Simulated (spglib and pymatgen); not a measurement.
## V2H in C2/m

Space group C2/m (No. 12); a = 4.427 Å, b = 2.939 Å, c = 4.429 Å, α = γ = 90.00°, β = 97.32°

```
atom  site  symmetry       x       y       z
----  ----  --------  ------  ------  ------
V       4i         m  0.2304  0.5000  0.2677
H       2a       2/m  0.0000  0.0000  0.0000
```

Question: Generate every atomic position in the conventional cell.

Answer: 6 atoms, in fractional coordinates:

| atom | x | y | z |
|---|---|---|---|
| V | 0.2304 | 0.5000 | 0.2677 |
| V | 0.2696 | 0.0000 | 0.7323 |
| V | 0.7304 | 0.0000 | 0.2677 |
| V | 0.7696 | 0.5000 | 0.7323 |
| H | 0.0000 | 0.0000 | 0.0000 |
| H | 0.5000 | 0.5000 | 0.0000 |

The structure is the DFT-relaxed one (GGA, GGA+U or r2SCAN) of Materials Project entry mp-642644. (spglib and pymatgen; tolerance 0.01 Å.)
